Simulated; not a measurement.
Breaking a bond: SiH, doublet.

- UCCSD(T) = unnamed code with CCSD(T) on UHF/aug-cc-pVDZ, frozen core
- NEVPT4(SD) = FIC NEVPT4(SD) on CASSCF(5,5)/aug-cc-pVDZ, frozen core
- FCI = full CI/aug-cc-pVDZ, frozen core

Energies relative to the lowest point of each curve near equilibrium, in mEh:

```tsv
R / Å	UCCSD(T)	NEVPT4(SD)
1.24	38.9	39.1
1.29	24.9	25.1
1.39	7.7	7.9
1.48	1.1	1.2
1.61	1.0	0.9
1.80	11.9	11.5
2.11	39.1	38.0
2.32	57.6	55.6
2.76	87.5	83.2
3.38	104.0	100.3
4.59	107.4	105.3
6.15	107.6	107.2
```

**Question.** Estimate the FCI values at these points.

**Answer.** 1.24: 38.9; 1.29: 24.9; 1.39: 7.8; 1.48: 1.1; 1.61: 1.0; 1.80: 11.8; 2.11: 38.6; 2.32: 56.3; 2.76: 84.4; 3.38: 102.1; 4.59: 107.5; 6.15: 107.8 (mEh).

The unrestricted determinant behind UCCSD(T) is spin-contaminated at 1.16 to 1.29, 2.11 to 6.15 Å (<S²> up to 1.8, against 0.75 for a pure doublet).
